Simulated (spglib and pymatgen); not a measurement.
Consider the following.

```yaml
crystal:
  lattice:
    - [5.75748, 0.00000, 0.00000]
    - [0.00000, 3.50310, 0.00000]
    - [-1.65157, 0.00000, 6.91125]
  atoms:
    - { symbol: Na, position: [0.65329, 0.50000, 0.49549] }
    - { symbol: V, position: [0.01054, 0.00000, 0.99839] }
    - { symbol: V, position: [0.48650, 0.50000, 0.98656] }
    - { symbol: S, position: [0.60832, 0.00000, 0.79546] }
    - { symbol: S, position: [0.39640, 0.00000, 0.19562] }
    - { symbol: S, position: [0.10418, 0.50000, 0.79100] }
    - { symbol: S, position: [0.89077, 0.50000, 0.18748] }
```

**Question.** Reduce this cell to its standard setting and name the space group.

**Answer.** Monoclinic, point group m, Pearson symbol mP7; the primitive cell holds 7 atoms. Sites, in one of the equivalent choices of origin:

Space group Pm (No. 6); a = 5.757 Å, b = 3.503 Å, c = 7.106 Å, α = 90.00°, β = 103.44°, γ = 90.00°

```
atom  site  symmetry       x       y       z
----  ----  --------  ------  ------  ------
Na      1b         m  0.6533  0.5000  0.4955
V       1a         m  0.0105  0.0000  0.9984
V       1b         m  0.4865  0.5000  0.9866
S       1a         m  0.6083  0.0000  0.7955
S       1a         m  0.3964  0.0000  0.1956
S       1b         m  0.1042  0.5000  0.7910
S       1b         m  0.8908  0.5000  0.1875
```

Structure: Materials Project mp-676586, relaxed with DFT. By spglib and pymatgen, symprec 0.01 Å.
